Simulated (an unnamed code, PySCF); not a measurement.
System: CH2, triplet: symmetric bend, bond length relaxed. Scanned: H-C-H angle. Other coordinates (C-H bond length) were minimised at PBE0/def2-TZVP.

Levels of theory: NEVPT2/def2-TZVP = SC NEVPT2 on CASSCF(6,6)/def2-TZVP, frozen core (unnamed code); CCSD/def2-TZVP = CCSD on UHF/def2-TZVP, frozen core run with the unnamed code; UKS-B3LYP/6-31G* = unrestricted B3LYP/6-31G*, spherical d (PySCF); FCI/def2-TZVP = full CI/def2-TZVP, frozen core (unnamed code).

Energies relative to the lowest point of each profile, in kcal/mol:

```json
[
 {"a / °": "170.69", "NEVPT2/def2-TZVP": "4.9", "CCSD/def2-TZVP": "5.2", "UKS-B3LYP/6-31G*": "5.2"},
 {"a / °": "163.67", "NEVPT2/def2-TZVP": "4.0", "CCSD/def2-TZVP": "4.2", "UKS-B3LYP/6-31G*": "4.2"},
 {"a / °": "155.26", "NEVPT2/def2-TZVP": "2.4", "CCSD/def2-TZVP": "2.6", "UKS-B3LYP/6-31G*": "2.7"},
 {"a / °": "146.64", "NEVPT2/def2-TZVP": "0.9", "CCSD/def2-TZVP": "1.0", "UKS-B3LYP/6-31G*": "1.1"},
 {"a / °": "138.49", "NEVPT2/def2-TZVP": "0.0", "CCSD/def2-TZVP": "0.1", "UKS-B3LYP/6-31G*": "0.1"},
 {"a / °": "130.01", "NEVPT2/def2-TZVP": "0.0", "CCSD/def2-TZVP": "0.0", "UKS-B3LYP/6-31G*": "0.0"},
 {"a / °": "123.31", "NEVPT2/def2-TZVP": "0.9", "CCSD/def2-TZVP": "0.8", "UKS-B3LYP/6-31G*": "0.8"},
 {"a / °": "117.98", "NEVPT2/def2-TZVP": "2.2", "CCSD/def2-TZVP": "2.2", "UKS-B3LYP/6-31G*": "2.1"},
 {"a / °": "108.16", "NEVPT2/def2-TZVP": "6.5", "CCSD/def2-TZVP": "6.5", "UKS-B3LYP/6-31G*": "6.4"},
 {"a / °": "101.81", "NEVPT2/def2-TZVP": "10.7", "CCSD/def2-TZVP": "10.7", "UKS-B3LYP/6-31G*": "10.7"},
 {"a / °": "84.50", "NEVPT2/def2-TZVP": "28.3", "CCSD/def2-TZVP": "28.6", "UKS-B3LYP/6-31G*": "28.9"},
 {"a / °": "76.72", "NEVPT2/def2-TZVP": "39.6", "CCSD/def2-TZVP": "40.0", "UKS-B3LYP/6-31G*": "40.7"}
]
```

Problem. What does FCI/def2-TZVP give at the same points?

Solution. 170.69: 5.1; 163.67: 4.1; 155.26: 2.6; 146.64: 1.0; 138.49: 0.1; 130.01: 0.0; 123.31: 0.8; 117.98: 2.2; 108.16: 6.5; 101.81: 10.6; 84.50: 28.3; 76.72: 39.7 (kcal/mol).

The scan ran from 180.0 to 60.0; beyond the range shown the relaxed coordinates jump or full CI changes its symmetry label.
